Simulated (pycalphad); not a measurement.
Source of the numbers: pycalphad with the COST 507 light-alloy database (1999); pressure 1 atm. No gas phase is included, though pure Al would boil below 3050 K. The data set is of 1999 and partly superseded. Kinetics are ignored, which matters at the lower temperatures.

### Question
How does the equilibrium phase assembly of W-33.75Al (at.%) change on cooling from 3050 K to 550 K?

### Answer
```csv
T (K),phases above,phases below
1925.6,BCC_A2 + LIQUID,AL2W + BCC_A2
1602.6,AL2W + BCC_A2,AL7W3 + BCC_A2
1580.0,AL7W3 + BCC_A2,AL77W23 + BCC_A2
1571.0,AL77W23 + BCC_A2,AL4W + BCC_A2
```
Changes were sought between steps of 100 K, so a narrower field can be missed. At the top of the range, 3050 K, the alloy is not yet fully liquid: it holds LIQUID + BCC_A2.

Database names, with the compositions (at.%) that they take in these runs: AL2W: Al 67 W 33; AL4W: Al 80 W 20. BCC_A2 is bcc.
